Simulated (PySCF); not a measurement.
Gas-phase reaction: CHCl2 + 3 CCl + CH4 = 5 CHCl

Method: PySCF energies (xtb for GFN2) plus ideal-gas RRHO corrections (1 bar). † marks an energy on the PBE0/def2-TZVP geometry and frequencies; other levels use their own. MP2 freezes the core. Open shells (unrestricted): CHCl2 (multiplicity 2), CCl (multiplicity 2); the rest are closed-shell singlets. GFN2 has no spin-polarisation term. Spin-orbit splitting is ignored; it lowers the true energy and changes the entropy of CCl. CHCl2: computed as isolated molecules; such fragments, hydroxides, amides, oligomers or adducts are transient or little studied in the gas. MP2 isn't extrapolated to the basis-set limit.

MP2/def2-TZVPP† gives ΔH°(298 K) = 320 kJ.

Task: What do BLYP/def2-TZVP†, PBE/def2-SVP, GFN2-xTB give?

Result: BLYP/def2-TZVP†: 301 kJ; PBE/def2-SVP: 348 kJ; GFN2-xTB: 99 kJ. For scale, ΔH°(298 K) is 320 kJ at this level, 281 kJ at ωB97M-V/def2-TZVP†, and runs from 99 to 457 kJ over the 20 levels computed.
